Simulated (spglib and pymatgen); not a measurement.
**PmGe3: one structure**

This cell was written in a non-standard basis with a shifted origin.

```xyz
8
Lattice="4.6536 -4.0819 0.2462 -6.3613 -2.7898 -3.9571 -3.1083 0.8382 -5.2929" Properties=species:S:1:pos:R:3 pbc="T T T"
Ge    -4.4258    -2.5322    -5.1076
Ge    -2.4097    -4.3006    -5.0010
Ge    -2.5736    -0.3708    -4.2824
Ge    -3.0792    -2.8953    -2.8146
Ge    -0.5575    -2.1392    -4.1757
Ge     1.2042    -2.6142    -1.1758
Pm    -0.7176    -4.8827    -2.4613
Pm    -1.1575    -0.6268    -1.5291
```

Reduce this cell to its standard setting and name the space group.

Hexagonal, point group 6/mmm, Pearson symbol hP8; the primitive cell holds 8 atoms. Sites, in one of the equivalent choices of origin:

Space group P6₃/mmc (No. 194); a = b = 6.1951 Å, c = 5.0526 Å, α = β = 90.00°, γ = 120.00°

```
atom  site  symmetry       x       y       z
----  ----  --------  ------  ------  ------
Pm      2d      -6m2  0.6667  0.3333  0.2500
Ge      6h       mm2  0.1444  0.2888  0.2500
```

Structure: Materials Project mp-1186581, relaxed with DFT. Worked out with spglib and pymatgen to 0.01 Å.
